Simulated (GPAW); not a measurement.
# 1T-CdClBr monolayer in an electric field

How does 1T-CdClBr monolayer screen a perpendicular field?

Calculated with GPAW 26.7.0; GPAW, PAW setups; layer in a repeated cell with vacuum, relaxation of atoms and in-plane cell, in the first sound run; inputs show where later runs differ.

### 1. Starting point

The cell holds 3 atoms: 1 Br, 1 Cd and 1 Cl. Cell: a = 3.990 Å, b = 3.990 Å, c = 16.074 Å, α = 90.0°, β = 90.0°, γ = 120.0°. Vacuum lies along c.

### 2. Relaxation

Forces are removed first; all later runs use this geometry.

run.py

```python
import json
import numpy as np
from ase import Atoms
from ase.filters import FrechetCellFilter
from ase.optimize import BFGS
from gpaw import GPAW, PW

slab = Atoms(
    ['Br', 'Cd', 'Cl'],
    positions=[
        [1.99500, 1.15181, 7.00000],
        [0.00000, 0.00000, 8.17943],
        [-0.00000, 2.30363, 9.07385]],
    cell=[[3.99, 0.0, 0.0], [-1.995, 3.45544, 0.0], [0.0, 0.0, 16.0739]],
    pbc=[True, True, True])

slab.calc = GPAW(mode=PW(600), xc='PBE', kpts={'size': (9, 9, 1), 'gamma': True},
                 occupations={'name': 'fermi-dirac', 'width': 0.05}, nbands='160%',
                 convergence={'density': 1e-05}, maxiter=200,
                 symmetry={'tolerance': 1e-3}, txt='slab.txt')
result = {}
# The in-plane cell is free; stress needs a cell that repeats along all three vectors
path = []
opt = BFGS(FrechetCellFilter(slab, mask=[1, 1, 0, 0, 0, 1]), maxstep=0.2)
opt.attach(lambda: path.append((slab.get_potential_energy(), slab.positions.tolist(), slab.get_forces().tolist())))
result['relaxed'] = bool(opt.run(fmax=0.02, steps=45))
result['path'] = path
result['cell'] = slab.cell.tolist()
print('in-plane lattice', slab.cell.cellpar().round(4)[[0, 1, 5]])
energy = slab.get_potential_energy()
fermi = slab.calc.get_fermi_level()
v = slab.calc.get_electrostatic_potential().mean((0, 1)) - fermi
n = slab.calc.get_pseudo_density().mean((0, 1))
L = slab.cell[2, 2]
z = np.arange(len(v)) * L / len(v)
low, high = slab.positions[:, 2].min(), slab.positions[:, 2].max()
below, above = np.interp([low - 4.8, high + 4.8], z, v)
slopes = [np.interp(x, z, np.gradient(v, z)) for x in (low - 4.8, high + 4.8)]
eps = np.array([[slab.calc.get_eigenvalues(k, s) for k in range(len(slab.calc.get_ibz_k_points()))]
                for s in range(slab.calc.get_number_of_spins())]) - fermi
top, bottom = eps[eps < 0].max(), eps[eps > 0].min()
dipole = slab.get_dipole_moment()[2]
print(f'energy {energy:.4f} eV, Fermi level {fermi:.4f} eV, dipole {dipole:.5f} e A')
print(f'potential 4.8 A off the faces, from the Fermi level: lower {below:.4f} eV, upper {above:.4f} eV')
print(f'slope of the potential there: lower {slopes[0]:.5f}, upper {slopes[1]:.5f} eV/A')
print(f'nearest levels on the mesh: {top:.4f} and {bottom:.4f} eV')
print('magnetic moment', round(slab.get_magnetic_moment(), 3))
result.update(energy=energy, fermi=fermi, dipole=dipole, below=below, above=above, slopes=slopes, edges=[top, bottom],
              z=z.tolist(), v=v.tolist(), n=n.tolist(), positions=slab.positions.tolist(),
              forces=slab.get_forces(apply_constraint=False).tolist(), moments=slab.get_magnetic_moments().tolist())
json.dump(result, open('result.json', 'w'))
```

Run with:

```console
> OMP_NUM_THREADS=1 OPENBLAS_NUM_THREADS=1 python run.py
```

Output:

```text
Step          Energy          fmax
BFGS:    0       -5.969464        3.202841
BFGS:    1       -6.426983        2.479725
BFGS:    2       -7.076424        0.991815
BFGS:    3       -7.148935        0.573887
BFGS:    4       -7.168226        0.432364
BFGS:    5       -7.184318        0.524200
BFGS:    6       -7.218167        0.594884
BFGS:    7       -7.257956        0.528178
BFGS:    8       -7.292196        0.350607
BFGS:    9       -7.309005        0.366576
BFGS:   10       -7.313053        0.283531
BFGS:   11       -7.316102        0.171224
BFGS:   12       -7.318762        0.072941
BFGS:   13       -7.319362        0.020293
BFGS:   14       -7.319412        0.003328
in-plane lattice [  3.9806   3.9806 120.    ]
energy -7.3194 eV, Fermi level -2.3417 eV, dipole -0.01856 e A
potential 4.8 A off the faces, from the Fermi level: lower 5.6073 eV, upper 5.6601 eV
slope of the potential there: lower -0.01521, upper -0.01519 eV/A
nearest levels on the mesh: -1.7670 and 1.5355 eV
magnetic moment 0.0
```

Wall time 16 min (1 thread of Arm Neoverse N1, shared host); peak memory 0.39 GiB.

This step gave:

| Item | Value |
| --- | --- |
| dipole along the normal | -0.01856 e·Å |
| levels nearest the Fermi level on the mesh | -1.767, 1.535 eV from the Fermi level |

Table of electrostatic potential energy of an electron (without an applied field's), less the Fermi level, planar mean by z:

z (Å), electrostatic potential energy of an electron (without an applied field's), less the Fermi level, planar mean (eV) and a bar from the least value:
```
      0.0        5.6 ##############################
      0.5        5.6 ##############################
      1.0        5.6 ##############################
      1.5        5.6 ##############################
      2.0        5.6 ##############################
      2.5        5.6 ##############################
      3.0        5.6 ##############################
      3.5        5.6 ##############################
      4.0        5.6 ##############################
      4.5        5.5 ##############################
      5.0        5.3 #############################
      5.5        4.1 ###########################
      6.0       -1.1 #################
      6.5      -10.2 #
      7.0       -4.9 ##########
      7.5       -2.9 ##############
      8.0       -9.9 #
      8.5       -7.1 ######
      9.0       -3.4 #############
      9.5      -10.5 
     10.0       -1.5 #################
     10.5        4.3 ###########################
     11.0        5.4 ##############################
     11.5        5.7 ##############################
     12.0        5.7 ##############################
     12.5        5.7 ##############################
     13.0        5.7 ##############################
     13.5        5.7 ##############################
     14.0        5.7 ##############################
     14.5        5.7 ##############################
     15.0        5.7 ##############################
     15.5        5.6 ##############################
```

Table of pseudo valence density, planar mean by z:

z (Å), pseudo valence density, planar mean (e/Å³) and a bar:
```
        3      0.000 
        4      0.001 
        5      0.017 #
        6      0.253 ##########
        7      0.331 #############
        8      0.785 ##############################
        9      0.377 ##############
       10      0.298 ###########
       11      0.017 #
       12      0.001 
       13      0.000
```

The relaxation lowered the energy of the cell by 1.35 eV (energies extrapolated to zero smearing; the optimiser's log prints free energies). The largest force left on a free atom is 0.0033 eV/Å.

### 3. Plane waves, PBE

The work function is the vacuum plateau of the electrostatic potential less the Fermi level; a dipole layer lets the two faces have plateaus of their own.

This step: GPAW, PAW setups; slab in vacuum (GPAW 26.7.0).

The cell differs from the one that the last finished run ended in (c 16.074 → 17.001 Å).

Edit run.py of step 2 so:

```diff
@@ -3,4 +3,2 @@
 from ase import Atoms
-from ase.filters import FrechetCellFilter
-from ase.optimize import BFGS
 from gpaw import GPAW, PW
@@ -10,21 +8,14 @@
     positions=[
-        [1.99500, 1.15181, 7.00000],
-        [0.00000, 0.00000, 8.17943],
-        [-0.00000, 2.30363, 9.07385]],
-    cell=[[3.99, 0.0, 0.0], [-1.995, 3.45544, 0.0], [0.0, 0.0, 16.0739]],
-    pbc=[True, True, True])
+        [1.99030, 1.14910, 7.00000],
+        [0.00000, 0.00000, 8.59784],
+        [-0.00000, 2.29820, 10.00106]],
+    cell=[[3.9806, -0.0, 0.0], [-1.9903, 3.4473, 0.0], [0.0, 0.0, 17.0011]],
+    pbc=[True, True, False])
 
-slab.calc = GPAW(mode=PW(600), xc='PBE', kpts={'size': (9, 9, 1), 'gamma': True},
+slab.calc = GPAW(mode=PW(400), xc='PBE', kpts={'size': (9, 9, 1), 'gamma': True},
                  occupations={'name': 'fermi-dirac', 'width': 0.05}, nbands='160%',
                  convergence={'density': 1e-05}, maxiter=200,
+                 poissonsolver={'dipolelayer': 'xy'},
                  symmetry={'tolerance': 1e-3}, txt='slab.txt')
 result = {}
-# The in-plane cell is free; stress needs a cell that repeats along all three vectors
-path = []
-opt = BFGS(FrechetCellFilter(slab, mask=[1, 1, 0, 0, 0, 1]), maxstep=0.2)
-opt.attach(lambda: path.append((slab.get_potential_energy(), slab.positions.tolist(), slab.get_forces().tolist())))
-result['relaxed'] = bool(opt.run(fmax=0.02, steps=45))
-result['path'] = path
-result['cell'] = slab.cell.tolist()
-print('in-plane lattice', slab.cell.cellpar().round(4)[[0, 1, 5]])
 energy = slab.get_potential_energy()
```

Output:

```text
energy -7.1827 eV, Fermi level -2.3259 eV, dipole -0.01370 e A
potential 4.8 A off the faces, from the Fermi level: lower 5.3495 eV, upper 5.5295 eV
slope of the potential there: lower -0.00007, upper 0.00005 eV/A
nearest levels on the mesh: -1.9657 and 1.3368 eV
magnetic moment 0.0
```

The job ended after 30 s (1 thread; peak memory 0.2 GiB).

This step gave:

```
dipole along the normal                    : -0.01370 e·Å
levels nearest the Fermi level on the mesh : -1.966, 1.337 eV from the Fermi level
upper work function                        : 5.530 eV
lower work function                        : 5.349 eV
upper ionisation energy                    : 7.495 eV
```

Table of electrostatic potential energy of an electron (without an applied field's), less the Fermi level, planar mean by z:

z (Å), electrostatic potential energy of an electron (without an applied field's), less the Fermi level, planar mean (eV) and a bar from the least value:
```
        0        5.4 ##############################
        1        5.3 ##############################
        2        5.3 ##############################
        3        5.3 ##############################
        4        5.3 ##############################
        5        5.3 ##############################
        6        3.6 ##########################
        7      -10.7 
        8       -3.6 #############
        9       -6.5 ########
       10      -10.8 
       11        4.3 ############################
       12        5.5 ##############################
       13        5.5 ##############################
       14        5.5 ##############################
       15        5.5 ##############################
       16        5.5 ##############################
```

Pseudo valence density, planar mean against z:

z (Å), pseudo valence density, planar mean (e/Å³) and a bar from the least value:
```
     0.00      0.000 
     0.64      0.000 
     1.06      0.000 
     1.70      0.000 
     2.34      0.000 
     2.98      0.000 
     3.40      0.000 
     4.04      0.000 
     4.68      0.001 
     5.31      0.011 
     5.74      0.042 ##
     6.38      0.229 ########
     7.01      0.284 ##########
     7.44      0.334 ############
     8.08      0.383 ##############
     8.71      0.830 ##############################
     9.35      0.368 #############
     9.78      0.382 ##############
    10.41      0.316 ###########
    11.05      0.063 ##
    11.48      0.015 #
    12.11      0.002 
    12.75      0.000 
    13.39      0.000 
    13.81      0.000 
    14.45      0.000 
    15.09      0.000 
    15.73      0.000 
    16.15      0.000 
    16.79      0.000
```

The layer is gapped, so the Fermi level lies somewhere inside the gap, set by smearing and numerics, and these work functions are no property of the material; the band edges below the vacuum level are. The potential is flat to 6.8e-5 eV/Å where it is read, so the vacuum is wide enough.

### 4. In a field

A uniform field along the normal polarises the slab; the atoms stay fixed, so this is the electronic response alone.

Edit run.py of step 3 so:

```diff
@@ -4,2 +4,3 @@
 from gpaw import GPAW, PW
+from gpaw.external import ConstantElectricField
 
@@ -18,2 +19,3 @@
                  poissonsolver={'dipolelayer': 'xy'},
+                 external=ConstantElectricField(-0.2, [0, 0, 1]),
                  symmetry={'tolerance': 1e-3}, txt='slab.txt')
```

Output:

```text
energy -7.1919 eV, Fermi level -2.3607 eV, dipole -0.07827 e A
potential 4.8 A off the faces, from the Fermi level: lower 4.9532 eV, upper 5.9853 eV
slope of the potential there: lower -0.00005, upper 0.00006 eV/A
nearest levels on the mesh: -1.8757 and 1.3825 eV
magnetic moment 0.0
```

Run time: 81 s. Hardware: 1 thread; peak memory 0.28 GiB.

This step gave:

```
dipole along the normal                                         : -0.07827 e·Å
levels nearest the Fermi level on the mesh                      : -1.876, 1.383 eV from the Fermi level
potential below the slab, the applied field's own ramp left out : 4.953 eV from the Fermi level
potential above the slab, the applied field's own ramp left out : 5.985 eV from the Fermi level
```

The electrostatic potential energy of an electron (without an applied field's), less the Fermi level, planar mean by z:

z (Å), electrostatic potential energy of an electron (without an applied field's), less the Fermi level, planar mean (eV) and a bar from the least value:
```
      0.0        5.5 #############################
      0.5        5.0 ############################
      1.0        5.0 ############################
      1.5        5.0 ############################
      2.0        5.0 ############################
      2.5        5.0 ############################
      3.0        5.0 ############################
      3.5        5.0 ############################
      4.0        5.0 ############################
      4.5        4.9 ############################
      5.0        4.9 ############################
      5.5        4.6 ############################
      6.0        3.3 #########################
      6.5       -2.6 ###############
      7.0      -10.9 
      7.5       -4.5 ###########
      8.0       -3.6 #############
      8.5      -10.6 
      9.0       -6.4 ########
      9.5       -3.8 #############
     10.0      -10.5 #
     10.5       -0.3 ###################
     11.0        4.7 ############################
     11.5        5.7 ##############################
     12.0        5.9 ##############################
     12.5        6.0 ##############################
     13.0        6.0 ##############################
     13.5        6.0 ##############################
     14.0        6.0 ##############################
     14.5        6.0 ##############################
     15.0        6.0 ##############################
     15.5        6.0 ##############################
     16.0        6.0 ##############################
     16.5        6.0 ##############################
```

Force by atom:

| atom | x (eV/Å) | y (eV/Å) | z (eV/Å) | size |
| --- | --- | --- | --- | --- |
| Br1 | 0.0000 | 0.0000 | 0.0362 | 0.0362 |
| Cd2 | 0.0000 | 0.0000 | -0.0937 | 0.0937 |
| Cl3 | 0.0000 | 0.0000 | 0.0574 | 0.0574 |

The dipole is now -0.0783 e Å, against -0.014 in the run without a field.

### 5. In a field

Edit run.py of step 4 so:

```diff
@@ -19,3 +19,3 @@
                  poissonsolver={'dipolelayer': 'xy'},
-                 external=ConstantElectricField(-0.2, [0, 0, 1]),
+                 external=ConstantElectricField(-0.1, [0, 0, 1]),
                  symmetry={'tolerance': 1e-3}, txt='slab.txt')
```

Output:

```text
energy -7.1857 eV, Fermi level -2.4167 eV, dipole -0.04596 e A
potential 4.8 A off the faces, from the Fermi level: lower 5.2245 eV, upper 5.8307 eV
slope of the potential there: lower -0.00006, upper 0.00006 eV/A
nearest levels on the mesh: -1.8471 and 1.4339 eV
magnetic moment 0.0
```

Wall time 81 s (1 thread); peak memory 0.28 GiB.

This step gave:

```
dipole along the normal                                         : -0.04596 e·Å
levels nearest the Fermi level on the mesh                      : -1.847, 1.434 eV from the Fermi level
potential below the slab, the applied field's own ramp left out : 5.225 eV from the Fermi level
potential above the slab, the applied field's own ramp left out : 5.831 eV from the Fermi level
```

Electrostatic potential energy of an electron (without an applied field's), less the Fermi level, planar mean against z:

z (Å), electrostatic potential energy of an electron (without an applied field's), less the Fermi level, planar mean (eV) and a bar from the least value:
```
        0        5.5 #############################
        1        5.2 #############################
        2        5.2 #############################
        3        5.2 #############################
        4        5.2 #############################
        5        5.2 #############################
        6        3.5 ##########################
        7      -10.7 
        8       -3.6 #############
        9       -6.4 ########
       10      -10.6 
       11        4.6 ############################
       12        5.8 ##############################
       13        5.8 ##############################
       14        5.8 ##############################
       15        5.8 ##############################
       16        5.8 ##############################
```

The dipole is now -0.0460 e Å, against -0.014 in the run without a field.

### 6. In a field

Edit run.py of step 5 so:

```diff
@@ -19,3 +19,3 @@
                  poissonsolver={'dipolelayer': 'xy'},
-                 external=ConstantElectricField(-0.1, [0, 0, 1]),
+                 external=ConstantElectricField(-0.05, [0, 0, 1]),
                  symmetry={'tolerance': 1e-3}, txt='slab.txt')
```

Output:

```text
energy -7.1838 eV, Fermi level -2.4456 eV, dipole -0.02981 e A
potential 4.8 A off the faces, from the Fermi level: lower 5.3613 eV, upper 5.7544 eV
slope of the potential there: lower -0.00006, upper 0.00005 eV/A
nearest levels on the mesh: -1.8320 and 1.4599 eV
magnetic moment 0.0
```

The job ended after 82 s (1 thread; peak memory 0.28 GiB).

Electrostatic potential energy of an electron (without an applied field's), less the Fermi level, planar mean against z:

| z (Å) | electrostatic potential energy of an electron (without an applied field's), less the Fermi level, planar mean (eV) |
| --- | --- |
| 0.0 | 5.56 |
| 0.5 | 5.36 |
| 1.0 | 5.36 |
| 1.5 | 5.36 |
| 2.0 | 5.36 |
| 2.5 | 5.36 |
| 3.0 | 5.36 |
| 3.5 | 5.36 |
| 4.0 | 5.36 |
| 4.5 | 5.35 |
| 5.0 | 5.29 |
| 5.5 | 5.01 |
| 6.0 | 3.63 |
| 6.5 | -2.26 |
| 7.0 | -10.6 |
| 7.5 | -4.33 |
| 8.0 | -3.51 |
| 8.5 | -10.5 |
| 9.0 | -6.38 |
| 9.5 | -3.83 |
| 10.0 | -10.6 |
| 10.5 | -0.453 |
| 11.0 | 4.53 |
| 11.5 | 5.53 |
| 12.0 | 5.71 |
| 12.5 | 5.75 |
| 13.0 | 5.75 |
| 13.5 | 5.75 |
| 14.0 | 5.75 |
| 14.5 | 5.75 |
| 15.0 | 5.75 |
| 15.5 | 5.75 |
| 16.0 | 5.75 |
| 16.5 | 5.75 |

### 7. In a field

Edit run.py of step 6 so:

```diff
@@ -19,3 +19,3 @@
                  poissonsolver={'dipolelayer': 'xy'},
-                 external=ConstantElectricField(-0.05, [0, 0, 1]),
+                 external=ConstantElectricField(0.05, [0, 0, 1]),
                  symmetry={'tolerance': 1e-3}, txt='slab.txt')
```

Output:

```text
energy -7.1824 eV, Fermi level -2.5044 eV, dipole 0.00250 e A
potential 4.8 A off the faces, from the Fermi level: lower 5.6359 eV, upper 5.6029 eV
slope of the potential there: lower -0.00007, upper 0.00005 eV/A
nearest levels on the mesh: -1.8012 and 1.5114 eV
magnetic moment 0.0
```

It took 80 s on 1 thread; peak memory 0.28 GiB.

Electrostatic potential energy of an electron (without an applied field's), less the Fermi level, planar mean against z:

| z (Å) | electrostatic potential energy of an electron (without an applied field's), less the Fermi level, planar mean (eV) |
| --- | --- |
| 0.0 | 5.62 |
| 0.5 | 5.64 |
| 1.0 | 5.64 |
| 1.5 | 5.64 |
| 2.0 | 5.64 |
| 2.5 | 5.64 |
| 3.0 | 5.64 |
| 3.5 | 5.64 |
| 4.0 | 5.63 |
| 4.5 | 5.62 |
| 5.0 | 5.56 |
| 5.5 | 5.28 |
| 6.0 | 3.88 |
| 6.5 | -2.05 |
| 7.0 | -10.4 |
| 7.5 | -4.19 |
| 8.0 | -3.42 |
| 8.5 | -10.5 |
| 9.0 | -6.37 |
| 9.5 | -3.86 |
| 10.0 | -10.7 |
| 10.5 | -0.561 |
| 11.0 | 4.40 |
| 11.5 | 5.38 |
| 12.0 | 5.56 |
| 12.5 | 5.59 |
| 13.0 | 5.60 |
| 13.5 | 5.60 |
| 14.0 | 5.60 |
| 14.5 | 5.60 |
| 15.0 | 5.60 |
| 15.5 | 5.60 |
| 16.0 | 5.60 |
| 16.5 | 5.60 |

(Part 1 of 2 ends here.)

[Logs are printed without paths, hosts, clocks, repeated set-up lines and the standing remarks that a program may print on its own settings, such as how far it seeks lower states.]

[Hosts, paths, dates, database ids (printed as entryN), source tags and the programs' standing remarks are cut or masked in the printed files.]
